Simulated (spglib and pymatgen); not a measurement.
**Sc6Te2Os: one structure**

Here is the system:

```xyz
9
Lattice="7.7138 0.0000 0.0000 -3.8569 6.6804 0.0000 0.0000 0.0000 3.9031" Properties=species:S:1:pos:R:3 pbc="T T T"
Sc     1.8340     0.0000     0.0000
Sc     2.9399     5.0921     0.0000
Sc    -0.9170     1.5883     0.0000
Sc     4.7612     0.0000     1.9516
Sc     1.4763     2.5571     1.9516
Sc    -2.3806     4.1233     1.9516
Te     0.0000     4.4536     0.0000
Te     3.8569     2.2268     0.0000
Os     0.0000     0.0000     1.9516
```

Question: Find the space group, the conventional cell and the occupied Wyckoff positions.

Answer: Hexagonal, point group -6m2, Pearson symbol hP9; the primitive cell holds 9 atoms. Sites, in one of the equivalent choices of origin:

Space group P-62m (No. 189); a = 7.714 Å, b = 7.714 Å, c = 3.903 Å, α = 90.00°, β = 90.00°, γ = 120.00°

| atom | site | symmetry | x | y | z |
|---|---|---|---|---|---|
| Sc | 3f | m2m | 0.0000 | 0.2378 | 0.0000 |
| Sc | 3g | m2m | 0.3828 | 0.3828 | 0.5000 |
| Te | 2c | -6.. | 0.3333 | 0.6667 | 0.0000 |
| Os | 1b | -62m | 0.0000 | 0.0000 | 0.5000 |

Coordinates from mp-11754 of the Materials Project (computed, not measured). (spglib and pymatgen; tolerance 0.01 Å.)
